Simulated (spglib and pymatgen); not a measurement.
RbBaTaS4: orthorhombic, a = 9.4677 Å, b = 7.1154 Å, c = 12.6433 Å, α = 90.00°, β = 90.00°, γ = 90.00°.

### Question
Compute d for (-2 2 3) and (3 -1 0) and their interplanar angle.

### Answer
d(-2 2 3) = 2.357 Å, d(3 -1 0) = 2.885 Å, angle between normals 136.4°; both lie in the zone [3 9 -4].

### Question
Give the spacings of the planes (3 0 -1) and (-1 0 2) and the angle between them.

### Answer
d(3 0 -1) = 3.062 Å, d(-1 0 2) = 5.257 Å, angle between normals 137.7°; both lie in the zone [0 -1 0].

### Question
Give the spacings of the planes (3 -1 0) and (021) and the angle between them.

### Answer
d(3 -1 0) = 2.885 Å, d(021) = 3.425 Å, angle between normals 113.0°; both lie in the zone [-1 -3 6].

Structure: Materials Project mp-863024, relaxed with DFT. (spglib and pymatgen; tolerance 0.01 Å.)
